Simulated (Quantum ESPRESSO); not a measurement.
# Electric field gradients in K$_{2}$YInCl$_{6}$

```
CELL_PARAMETERS angstrom
      0.00000     5.67310     5.67310
      5.67310     0.00000     5.67310
      5.67310     5.67310     0.00000
ATOMIC_POSITIONS crystal
  K  0.75000 0.75000 0.75000
  K  0.25000 0.25000 0.25000
  Y  0.00000 0.00000 0.00000
  In 0.50000 0.50000 0.50000
  Cl 0.76748 0.23252 0.23252
  Cl 0.23252 0.76748 0.76748
  Cl 0.23252 0.76748 0.23252
  Cl 0.76748 0.23252 0.76748
  Cl 0.23252 0.23252 0.76748
  Cl 0.76748 0.76748 0.23252
```
The geometry is a computed Materials Project entry, not a measured one. It is K2YInCl6 in Fm-3m; whether this form has been observed was not checked. Stability against distortions was not tested. The run has no spin polarisation.

Principal values are ordered |Vxx| ≤ |Vyy| ≤ |Vzz|, η = (Vxx − Vyy)/Vzz, and C_Q = eQVzz/h is given by its size. Cores are frozen. Against all-electron runs on small test molecules, this scheme's |Vzz| missed by −3 to −9 % on Cl.

Quadrupole moments taken as inputs (sizes, barn, from the tables of PySCF and pymatgen): ³⁹K 0.0585, ¹¹⁵In 0.77, ³⁵Cl 0.0817.

**Question.** What do the calculations give at each independent site (field gradients by a PBE PAW density (pw.x of a modified build of Quantum ESPRESSO, JTH datasets) with the all-electron reconstruction of Petrilli and co-workers, 25 Ha, k-mesh 4×4×4 through Γ)?

**Answer.** 
| site | site symmetry | Vzz (a.u.) | η_Q | ∣C_Q∣ (MHz) |
|---|---|---|---|---|
| K (atoms 1, 2) | -43m | 0 | – | 0 (³⁹K) |
| Y (atom 3) | m-3m | 0 | – | – |
| In (atom 4) | m-3m | 0 | – | 0 (¹¹⁵In) |
| Cl (atoms 5, 6, 7, 8, 9, 10) | 4mm | 0.427 | 0.00 | 8.20 (³⁵Cl) |
